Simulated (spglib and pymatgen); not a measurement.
This cell was written in a non-standard basis with a shifted origin.

```
CELL_PARAMETERS angstrom
     -3.88266    -9.54578     2.89423
     -5.42961    -2.36364     4.71373
     -7.05290     2.65096    -0.71817
ATOMIC_POSITIONS crystal
  Nd 0.08875 0.57770 0.49084
  Nd 0.08875 0.57770 0.99084
  Nd 0.08875 0.07770 0.49084
  Nd 0.58875 0.07770 0.99084
  O  0.92337 0.15846 0.74084
  O  0.25413 0.99694 0.24084
  O  0.67337 0.57770 0.24084
  O  0.50413 0.57770 0.74084
  O  0.50413 0.99694 0.32160
  O  0.67337 0.15846 0.24084
  O  0.92337 0.57770 0.74084
  O  0.50413 0.99694 0.74084
  O  0.21375 0.57770 0.74084
  O  0.25413 0.57770 0.24084
  O  0.67337 0.15846 0.66008
  O  0.25413 0.99694 0.82160
  O  0.96375 0.57770 0.24084
  O  0.92337 0.15846 0.16008
  Zr 0.08875 0.07770 0.99084
  Zr 0.58875 0.07770 0.49084
  Zr 0.58875 0.57770 0.99084
  Zr 0.58875 0.57770 0.49084
```

Find the space group, the conventional cell and the occupied Wyckoff positions.

Cubic, point group m-3m, Pearson symbol cF88; the primitive cell holds 22 atoms. Sites, in one of the equivalent choices of origin:

Space group Fd-3m, origin choice 1 (No. 227); a = b = c = 10.704 Å, α = β = γ = 90.00°

| atom | site | symmetry | x | y | z |
|---|---|---|---|---|---|
| Nd | 16d | .-3m | 0.6250 | 0.6250 | 0.6250 |
| Zr | 16c | .-3m | 0.1250 | 0.1250 | 0.1250 |
| O | 8b | -43m | 0.5000 | 0.5000 | 0.5000 |
| O | 48f | 2.mm | 0.0000 | 0.0000 | 0.2096 |

Structure: Materials Project mp-5977, relaxed with DFT. By spglib and pymatgen, symprec 0.01 Å.
